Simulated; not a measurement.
Diatomics of H, each in the spin that came lowest. Constants are fits to seven points; singlets stay restricted, spin–orbit terms are absent, and elements to Kr are non-relativistic.

Comparison levels: CCSD(T)/CBS(aug-cc-pV(Q+d)Z, aug-cc-pV(5+d)Z) for HCl (2S+1 = 1), AlH (2S+1 = 1); CCSD(T)/CBS(aug-cc-pV(T+d)Z, aug-cc-pV(Q+d)Z) for SiH (2S+1 = 2); CCSD(T)/CBS(aug-cc-pVQZ, aug-cc-pV5Z) for H2 (2S+1 = 1), HF (2S+1 = 1), NH (2S+1 = 3); CCSD(T)/CBS(aug-cc-pVTZ, aug-cc-pVQZ) for OH (2S+1 = 2). Inner cores are frozen. CBS: X⁻³ on the correlation energy. It has limits of its own.

Programs: unnamed code.

| system | PBE/def2-TZVPP | CCSD(T)/def2-QZVPP | r2SCAN/def2-TZVPP | CAM-B3LYP/def2-TZVPP | comparison level |
|---|---|---|---|---|---|
| HCl (2S+1 = 1) | 2901 | 3001 | 2979 | 2995 | 2998 |
| H2 (2S+1 = 1) | 4317 | 4401 | 4430 | 4410 | 4406 |
| SiH (2S+1 = 2) | 1952 | 2049 | 2018 | 2049 | 2053 |
| AlH (2S+1 = 1) | 1586 | 1690 | 1644 | 1671 | 1688 |
| HF (2S+1 = 1) | 3977 | 4162 | 4093 | 4115 | [?] |
| OH (2S+1 = 2) | 3603 | 3752 | 3716 | 3745 | [?] |
| NH (2S+1 = 3) | 3172 | 3286 | 3253 | 3303 | 3287 |

Problem. Values are the harmonic frequency ω_e in cm⁻¹. Some entries are withheld; supply them.

Solution. 
- HF (2S+1 = 1), comparison level: 4141
- OH (2S+1 = 2), comparison level: 3749

Coupled-cluster runs raised doubts (unstable or contaminated determinant, T1, other roots) for AlH (2S+1 = 1).
